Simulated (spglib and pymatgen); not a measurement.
Cs$_{4}$BiSbCl$_{12}$ structure problem

Space group I4₁/amd, origin choice 1 (No. 141); a = b = 10.844 Å, c = 21.780 Å, α = β = γ = 90.00°

```csv
atom,site,symmetry,x,y,z
Cs,16f,.2.,0.2804,0.2500,0.1250
Sb,4a,-4m2,0.0000,0.0000,0.0000
Bi,4b,-4m2,0.0000,0.0000,0.5000
Cl,16h,.m.,0.2481,0.0000,0.2455
Cl,8e,2mm.,0.0000,0.0000,0.3746
Cl,8e,2mm.,0.0000,0.0000,0.1111
Cl,16h,.m.,0.0000,0.2234,0.0005
```

Primitive lattice vectors (Å):
```
 -5.4222    5.4222   10.8899
  5.4222   -5.4222   10.8899
  5.4222    5.4222  -10.8899
```

Task: Compute the reciprocal basis b1, b2, b3 (a_i·b_j = 2π δ_ij).

Result: rows in 1/Å:
```
0.0000  0.5794  0.2885
0.5794  0.0000  0.2885
0.5794  0.5794  0.0000
```

Zone volume 0.1937 Å⁻³.

Task: How many irreducible k-points remain of a Γ-centred 3×3×3 mesh, with time reversal?

Result: 6 of 27.

Structure: Materials Project mp-23583, relaxed with DFT. Analysis: spglib and pymatgen, 0.01 Å.
